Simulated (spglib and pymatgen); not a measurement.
La2Ni4GeP3: tetragonal, a = 4.0270 Å, b = 4.0270 Å, c = 9.8249 Å, α = 90.00°, β = 90.00°, γ = 90.00°.

Task: Compute d for (1 3 -2) and (-1 3 -1) and their interplanar angle.

Result: d(1 3 -2) = 1.233 Å, d(-1 3 -1) = 1.263 Å, angle between normals 36.8°; both lie in the zone [112].

Task: Compute d for (-1 2 3) and (2 -1 3) and their interplanar angle.

Result: d(-1 2 3) = 1.578 Å, d(2 -1 3) = 1.578 Å, angle between normals 112.5°; both lie in the zone [3 3 -1].

Task: Give the spacings of the planes (320) and (211) and the angle between them.

Result: d(320) = 1.117 Å, d(211) = 1.771 Å, angle between normals 12.6°; both lie in the zone [2 -3 -1].

Structure: Materials Project mp-1223427, relaxed with DFT. Analysis: spglib and pymatgen, 0.01 Å.
